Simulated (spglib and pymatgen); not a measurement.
# Sr2SnO4 structure problem

Space group Pccn (No. 56); a = 5.7351 Å, b = 5.8030 Å, c = 12.5527 Å, α = 90.00°, β = 90.00°, γ = 90.00°

```tsv
atom	site	symmetry	x	y	z
Sr	8e	1	0.0066	0.0125	0.3532
Sn	4a	-1	0.0000	0.0000	0.0000
O	8e	1	0.0176	0.4563	0.3371
O	4c	..2	0.2500	0.2500	0.0210
O	4d	..2	0.7500	0.2500	0.0097
```

List the spots of the zero-order Laue zone for the beam along [211].

one of each Friedel pair, out to 0.77 1/Å (kinematic intensities, thin crystal, no double diffraction; above 0.5 % of the strongest):

```
hkl      g (1/Å)  d (Å)  I (%)
-------  -------  -----  -----
1 -1 -1    0.258  3.879    0.5
1 1 -3     0.342  2.921    100
2 0 -4     0.472  2.117     17
2 -2 -2    0.516  1.940    8.8
1 -3 1     0.551  1.814    0.6
1 3 -5     0.676  1.480     11
3 -1 -5    0.680  1.471     12
2 2 -6     0.685  1.460     58
2 -4 0     0.772  1.295     24
3 -3 -3    0.773  1.293     22
```

Structure: Materials Project mp-1194203, relaxed with DFT. (spglib and pymatgen; tolerance 0.01 Å.)
